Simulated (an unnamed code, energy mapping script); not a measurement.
## CsEuO2: energy mapping under LDA+U (6.6 eV) (isotropic strain to volume × 0.97)

Aim: the exchange couplings of CsEuO2 from the energies of a few collinear orders, and the ordering temperature that they give.

Main program and level: unnamed code; LDA with U = 6.6 eV on Eu f, ortho-atomic projectors; plane waves, U on orthogonalised atomic orbitals unless named otherwise, collinear spin, no spin–orbit coupling.

Report form: the programs' logs are mostly left out.

## Step 1: The starting structure

Symmetry: R-3m, No. 166, trigonal system. The conventional cell has a = 3.608 Å, b = 3.608 Å, c = 20.500 Å, α = 90.00°, β = 90.00°, γ = 120.00°. Nearest to Cs lie 6 O at 3.09 Å. Nearest to Eu lie 6 O at 2.37 Å. O has 3 Eu at 2.37 Å and 3 Cs at 3.09 Å nearest. invented: RbGdSe2 (R-3m) with O for Se, Eu for Gd, Cs for Rb. Farther neighbours and most contacts between anions are not listed.

This cell was built for the study (invented: RbGdSe2 (R-3m) with O for Se, Eu for Gd, Cs for Rb), not taken from an experiment; the compound need not form in this structure.

A spin of about 6 μB marks Eu³⁺ (4f⁶), whose orbital moment cancels the spin once spin–orbit coupling acts (J = 0), so a spin-only order is wrong in kind for the real crystal.

The parent cell was relaxed beforehand in the unnamed code under PBE with U = 6.9 eV on Eu f, ortho-atomic projectors, from parallel moments.

This cell differs from the relaxed one by: isotropic strain to volume × 0.97. Atoms follow the cell and are not relaxed.

A Hubbard U penalises fractional filling of the shell. It raises the cost of virtual hops to the neighbours, so couplings that rest on such hops usually weaken.

## Step 2: A run to fix the orbital filling

A corrected shell can settle in several orbital fillings. One parallel run, with an occupation width a fifth wider than the orders use, therefore is to supply the occupation matrices. All orders start from them.

Contents of input.yaml:

```yaml
crystal:
  lattice:
    - [1.8039136039, 1.0414901475, 6.8333848321]
    - [-1.8039136039, 1.0414901475, 6.8333848321]
    - [0.0, -2.0829798673, 6.8333848974]
  atoms:
    - { symbol: Cs, position: [0.0, 0.0, 0.0] }
    - { symbol: Eu, position: [0.5, 0.5, 0.5], spin: 7.0 }
    - { symbol: O, position: [0.222267276, 0.222267276, 0.222267276] }
    - { symbol: O, position: [0.777732724, 0.777732724, 0.777732724] }
magnetization:
  spin_polarized: true
kpoints:
  mp_grid: { grid: [8, 8, 8] }
hamiltonian:
  xc: lda
  hubbard:
    sites: [{ species: Eu, l: f, u_eff: 6.6 }]
    projectors: ortho-atomic
scf:
  occupations: { method: fermi_dirac, width: 0.036 }
output:
  eigenvalues: true
```

Command:

```console
dft run input.yaml --threads 4 --pin off --max-ram 8192MiB --backend cpu --events-out ev --progress --plain --runs-dir out
```

Elapsed: 30 s, on 4 threads of Arm Neoverse V2, shared host; peak memory 0.59 GiB; 1.8 min of CPU time.

Read from the output:

```
final state                       : ferromagnetic
electrons in the corrected shells : 6.149 e
largest moment                    : 5.919 μB
```

## Step 3: Parallel start in cell A (8 atoms)

Each cell gets its own parallel run on the same mesh, so that most of the mesh error cancels in the differences.

Contents of input.yaml:

```yaml
crystal:
  lattice:
    - [-3.6078272078, 0.0, 0.0]
    - [0.0, 6.2489400295, -1.307e-07]
    - [1.8039136039, -1.0414901475, -6.8333848321]
  atoms:
    - { symbol: Cs, position: [0.0, 0.0, 0.0] }
    - { symbol: Cs, position: [0.5, 0.5, 0.0] }
    - { symbol: Eu, position: [0.25, 0.75, 0.5], spin: 7.0 }
    - { symbol: Eu, position: [0.75, 0.25, 0.5], spin: 7.0 }
    - { symbol: O, position: [0.666599086, 0.888866362, 0.333198172] }
    - { symbol: O, position: [0.166599086, 0.388866362, 0.333198172] }
    - { symbol: O, position: [0.833400914, 0.611133638, 0.666801828] }
    - { symbol: O, position: [0.333400914, 0.111133638, 0.666801828] }
magnetization:
  spin_polarized: true
kpoints:
  mp_grid: { grid: [7, 4, 7] }
hamiltonian:
  xc: lda
  hubbard:
    sites:
      - { species: Eu, l: f, u_eff: 6.6 }
      - { site: 2, l: f, u_eff: 6.6, starting_ns: [{ spin: up, occupation_matrix: eu2_major }, { spin: down, occupation_matrix: eu2_minor }] }
      - { site: 3, l: f, u_eff: 6.6, starting_ns: [{ spin: up, occupation_matrix: eu2_major }, { spin: down, occupation_matrix: eu2_minor }] }
    projectors: ortho-atomic
    occupation_matrices:
      eu2_major:
        matrix:
          - [0.547, 0.0, 0.0, 0.0, 0.0, 0.0, -0.454]
          - [0.0, 0.999, 0.0, 0.0, 0.0, 0.0, 0.0]
          - [0.0, 0.0, 0.999, 0.0, 0.0, 0.0, 0.0]
          - [0.0, 0.0, 0.0, 0.999, 0.0, 0.0, 0.0]
          - [0.0, 0.0, 0.0, 0.0, 0.999, 0.0, 0.0]
          - [0.0, 0.0, 0.0, 0.0, 0.0, 0.999, 0.0]
          - [-0.454, 0.0, 0.0, 0.0, 0.0, 0.0, 0.543]
      eu2_minor:
        matrix:
          - [0.009, 0.0, 0.0, 0.0, 0.0, 0.0, 0.011]
          - [0.0, 0.005, 0.0, 0.0, -0.002, 0.0, 0.0]
          - [0.0, 0.0, 0.005, -0.002, 0.0, 0.0, 0.0]
          - [0.0, 0.0, -0.002, 0.012, 0.0, 0.0, 0.0]
          - [0.0, -0.002, 0.0, 0.0, 0.012, 0.0, 0.0]
          - [0.0, 0.0, 0.0, 0.0, 0.0, 0.006, 0.0]
          - [0.011, 0.0, 0.0, 0.0, 0.0, 0.0, 0.015]
scf:
  occupations: { method: fermi_dirac, width: 0.03 }
output:
  eigenvalues: true
```

The job ended after 47 s (4 threads; peak memory 1.1 GiB; 2.8 min of CPU time).

Spin moment in the sphere by atom:

| atom | spin moment in the sphere (μB) |
| --- | --- |
| Cs1 | 0.00 |
| Cs2 | 0.00 |
| Eu3 | 5.92 |
| Eu4 | 5.92 |
| O5 | -0.06 |
| O6 | -0.06 |
| O7 | -0.06 |
| O8 | -0.06 |

The run ends ferromagnetic.

## Step 4: Order 2: compensated +−, cell A of 8 atoms

This order reverses 4 of the 6 neighbours at 3.61 Å, 4 of the 6 neighbours at 6.25 Å and 2 of the 6 neighbours at 7.14 Å, counted for an average magnetic atom.

Edit input.yaml of step 3 so:

```diff
@@ -9,3 +9,3 @@
     - { symbol: Eu, position: [0.25, 0.75, 0.5], spin: 7.0 }
-    - { symbol: Eu, position: [0.75, 0.25, 0.5], spin: 7.0 }
+    - { symbol: Eu, position: [0.75, 0.25, 0.5], spin: -7.0 }
     - { symbol: O, position: [0.666599086, 0.888866362, 0.333198172] }
@@ -24,3 +24,3 @@
       - { site: 2, l: f, u_eff: 6.6, starting_ns: [{ spin: up, occupation_matrix: eu2_major }, { spin: down, occupation_matrix: eu2_minor }] }
-      - { site: 3, l: f, u_eff: 6.6, starting_ns: [{ spin: up, occupation_matrix: eu2_major }, { spin: down, occupation_matrix: eu2_minor }] }
+      - { site: 3, l: f, u_eff: 6.6, starting_ns: [{ spin: up, occupation_matrix: eu2_minor }, { spin: down, occupation_matrix: eu2_major }] }
     projectors: ortho-atomic
```

Run time: 38 s. Hardware: 4 threads; peak memory 1.2 GiB.

Spin moment in the sphere by atom:

| atom | spin moment in the sphere (μB) |
| --- | --- |
| Cs1 | 0.00 |
| Cs2 | 0.00 |
| Eu3 | 5.92 |
| Eu4 | -5.92 |
| O5 | -0.02 |
| O6 | 0.02 |
| O7 | -0.02 |
| O8 | 0.02 |

The run ends antiferromagnetic, 1.57 meV a magnetic atom above the parallel order of its cell.

## Step 5: Order 3: parallel, cell B of 12 atoms

The parallel order again, as the reference for this cell.

Contents of input.yaml:

```yaml
crystal:
  lattice:
    - [1.8039136039, -3.1244700147, 6.53e-08]
    - [-1.8039136039, -1.0414901475, -6.8333848321]
    - [7.2156544156, 6.2489400295, -1.307e-07]
  atoms:
    - { symbol: Cs, position: [0.0, 0.0, 0.0] }
    - { symbol: Cs, position: [0.666666667, 0.0, 0.333333333] }
    - { symbol: Cs, position: [0.333333333, 0.0, 0.666666667] }
    - { symbol: Eu, position: [0.833333333, 0.5, 0.666666667], spin: 7.0 }
    - { symbol: Eu, position: [0.5, 0.5, 0.0], spin: 7.0 }
    - { symbol: Eu, position: [0.166666667, 0.5, 0.333333333], spin: 7.0 }
    - { symbol: O, position: [0.925910908, 0.333198172, 0.851821816] }
    - { symbol: O, position: [0.592577575, 0.333198172, 0.185155149] }
    - { symbol: O, position: [0.259244241, 0.333198172, 0.518488483] }
    - { symbol: O, position: [0.740755759, 0.666801828, 0.481511517] }
    - { symbol: O, position: [0.407422425, 0.666801828, 0.814844851] }
    - { symbol: O, position: [0.074089092, 0.666801828, 0.148178184] }
magnetization:
  spin_polarized: true
kpoints:
  mp_grid: { grid: [7, 4, 7] }
hamiltonian:
  xc: lda
  hubbard:
    sites:
      - { species: Eu, l: f, u_eff: 6.6 }
      - { site: 3, l: f, u_eff: 6.6, starting_ns: [{ spin: up, occupation_matrix: eu2_major }, { spin: down, occupation_matrix: eu2_minor }] }
      - { site: 4, l: f, u_eff: 6.6, starting_ns: [{ spin: up, occupation_matrix: eu2_major }, { spin: down, occupation_matrix: eu2_minor }] }
      - { site: 5, l: f, u_eff: 6.6, starting_ns: [{ spin: up, occupation_matrix: eu2_major }, { spin: down, occupation_matrix: eu2_minor }] }
    projectors: ortho-atomic
    occupation_matrices:
      eu2_major:
        matrix:
          - [0.547, 0.0, 0.0, 0.0, 0.0, 0.0, -0.454]
          - [0.0, 0.999, 0.0, 0.0, 0.0, 0.0, 0.0]
          - [0.0, 0.0, 0.999, 0.0, 0.0, 0.0, 0.0]
          - [0.0, 0.0, 0.0, 0.999, 0.0, 0.0, 0.0]
          - [0.0, 0.0, 0.0, 0.0, 0.999, 0.0, 0.0]
          - [0.0, 0.0, 0.0, 0.0, 0.0, 0.999, 0.0]
          - [-0.454, 0.0, 0.0, 0.0, 0.0, 0.0, 0.543]
      eu2_minor:
        matrix:
          - [0.009, 0.0, 0.0, 0.0, 0.0, 0.0, 0.011]
          - [0.0, 0.005, 0.0, 0.0, -0.002, 0.0, 0.0]
          - [0.0, 0.0, 0.005, -0.002, 0.0, 0.0, 0.0]
          - [0.0, 0.0, -0.002, 0.012, 0.0, 0.0, 0.0]
          - [0.0, -0.002, 0.0, 0.0, 0.012, 0.0, 0.0]
          - [0.0, 0.0, 0.0, 0.0, 0.0, 0.006, 0.0]
          - [0.011, 0.0, 0.0, 0.0, 0.0, 0.0, 0.015]
scf:
  occupations: { method: fermi_dirac, width: 0.03 }
output:
  eigenvalues: true
```

Run time: 2 min. Hardware: 4 threads; peak memory 2.1 GiB.

The run ends ferromagnetic. For each magnetic atom its energy differs from the parallel run of the first cell by 0.02 meV, an error that one common reference would have brought in.

## Step 6: Run 4 (uncompensated ++−; cell B, 12 atoms)

This order reverses 2.67 of the 6 neighbours at 3.61 Å, 4 of the 6 neighbours at 6.25 Å and 2.67 of the 6 neighbours at 7.14 Å, counted for an average magnetic atom.

Edit input.yaml of step 5 so:

```diff
@@ -11,3 +11,3 @@
     - { symbol: Eu, position: [0.5, 0.5, 0.0], spin: 7.0 }
-    - { symbol: Eu, position: [0.166666667, 0.5, 0.333333333], spin: 7.0 }
+    - { symbol: Eu, position: [0.166666667, 0.5, 0.333333333], spin: -7.0 }
     - { symbol: O, position: [0.925910908, 0.333198172, 0.851821816] }
@@ -29,3 +29,3 @@
       - { site: 4, l: f, u_eff: 6.6, starting_ns: [{ spin: up, occupation_matrix: eu2_major }, { spin: down, occupation_matrix: eu2_minor }] }
-      - { site: 5, l: f, u_eff: 6.6, starting_ns: [{ spin: up, occupation_matrix: eu2_major }, { spin: down, occupation_matrix: eu2_minor }] }
+      - { site: 5, l: f, u_eff: 6.6, starting_ns: [{ spin: up, occupation_matrix: eu2_minor }, { spin: down, occupation_matrix: eu2_major }] }
     projectors: ortho-atomic
```

Elapsed: 1.8 min, on 4 threads; peak memory 2.2 GiB; 6.9 min of CPU time.

The run ends ferrimagnetic, 1.06 meV a magnetic atom above the parallel order of its cell.

## Step 7: Run 5 (parallel; cell C, 8 atoms)

A new cell needs its own zero of energy.

Contents of input.yaml:

```yaml
crystal:
  lattice:
    - [1.8039136039, -3.1244700147, 6.53e-08]
    - [3.6078272078, 0.0, 0.0]
    - [1.8039136039, -1.0414897198, 13.6667697295]
  atoms:
    - { symbol: Cs, position: [0.0, 0.0, 0.0] }
    - { symbol: Cs, position: [0.5, 0.5, 0.5] }
    - { symbol: Eu, position: [0.75, 0.75, 0.75], spin: 7.0 }
    - { symbol: Eu, position: [0.25, 0.25, 0.25], spin: 7.0 }
    - { symbol: O, position: [0.888866362, 0.888866362, 0.333400914] }
    - { symbol: O, position: [0.388866362, 0.388866362, 0.833400914] }
    - { symbol: O, position: [0.611133638, 0.611133638, 0.166599086] }
    - { symbol: O, position: [0.111133638, 0.111133638, 0.666599086] }
magnetization:
  spin_polarized: true
kpoints:
  mp_grid: { grid: [8, 8, 8] }
hamiltonian:
  xc: lda
  hubbard:
    sites:
      - { species: Eu, l: f, u_eff: 6.6 }
      - { site: 2, l: f, u_eff: 6.6, starting_ns: [{ spin: up, occupation_matrix: eu2_major }, { spin: down, occupation_matrix: eu2_minor }] }
      - { site: 3, l: f, u_eff: 6.6, starting_ns: [{ spin: up, occupation_matrix: eu2_major }, { spin: down, occupation_matrix: eu2_minor }] }
    projectors: ortho-atomic
    occupation_matrices:
      eu2_major:
        matrix:
          - [0.547, 0.0, 0.0, 0.0, 0.0, 0.0, -0.454]
          - [0.0, 0.999, 0.0, 0.0, 0.0, 0.0, 0.0]
          - [0.0, 0.0, 0.999, 0.0, 0.0, 0.0, 0.0]
          - [0.0, 0.0, 0.0, 0.999, 0.0, 0.0, 0.0]
          - [0.0, 0.0, 0.0, 0.0, 0.999, 0.0, 0.0]
          - [0.0, 0.0, 0.0, 0.0, 0.0, 0.999, 0.0]
          - [-0.454, 0.0, 0.0, 0.0, 0.0, 0.0, 0.543]
      eu2_minor:
        matrix:
          - [0.009, 0.0, 0.0, 0.0, 0.0, 0.0, 0.011]
          - [0.0, 0.005, 0.0, 0.0, -0.002, 0.0, 0.0]
          - [0.0, 0.0, 0.005, -0.002, 0.0, 0.0, 0.0]
          - [0.0, 0.0, -0.002, 0.012, 0.0, 0.0, 0.0]
          - [0.0, -0.002, 0.0, 0.0, 0.012, 0.0, 0.0]
          - [0.0, 0.0, 0.0, 0.0, 0.0, 0.006, 0.0]
          - [0.011, 0.0, 0.0, 0.0, 0.0, 0.0, 0.015]
scf:
  occupations: { method: fermi_dirac, width: 0.03 }
output:
  eigenvalues: true
```

Run time: 53 s. Hardware: 4 threads; peak memory 1.2 GiB; 3.1 min of CPU time.

The run ends ferromagnetic. For each magnetic atom its energy differs from the parallel run of the first cell by 0.06 meV, an error that one common reference would have brought in.

## Step 8: Compensated +− start in cell C (8 atoms)

This order reverses 0 of the 6 neighbours at 3.61 Å, 0 of the 6 neighbours at 6.25 Å and 6 of the 6 neighbours at 7.14 Å, counted for an average magnetic atom.

Edit input.yaml of step 7 so:

```diff
@@ -9,3 +9,3 @@
     - { symbol: Eu, position: [0.75, 0.75, 0.75], spin: 7.0 }
-    - { symbol: Eu, position: [0.25, 0.25, 0.25], spin: 7.0 }
+    - { symbol: Eu, position: [0.25, 0.25, 0.25], spin: -7.0 }
     - { symbol: O, position: [0.888866362, 0.888866362, 0.333400914] }
@@ -24,3 +24,3 @@
       - { site: 2, l: f, u_eff: 6.6, starting_ns: [{ spin: up, occupation_matrix: eu2_major }, { spin: down, occupation_matrix: eu2_minor }] }
-      - { site: 3, l: f, u_eff: 6.6, starting_ns: [{ spin: up, occupation_matrix: eu2_major }, { spin: down, occupation_matrix: eu2_minor }] }
+      - { site: 3, l: f, u_eff: 6.6, starting_ns: [{ spin: up, occupation_matrix: eu2_minor }, { spin: down, occupation_matrix: eu2_major }] }
     projectors: ortho-atomic
```

It took 38 s on 4 threads; peak memory 1.2 GiB; 2.5 min of CPU time.

The run ends antiferromagnetic, 0.01 meV a magnetic atom below the parallel order of its cell.

[end of part 1 of 2]

[Logs and program files are shortened in this print: banners, set-up blocks, solver, clock and traceback lines can be left out without a mark of their own.]

[Logs are printed without paths, hosts, clocks, repeated set-up lines and the standing remarks that a program may print on its own settings, such as how far it seeks lower states.]

[Hosts, paths, dates, database ids (printed as entryN), source tags and the programs' standing remarks are cut or masked in the printed files.]

[Where a cell is said to come from a database of computed structures, the database is the Materials Project.]
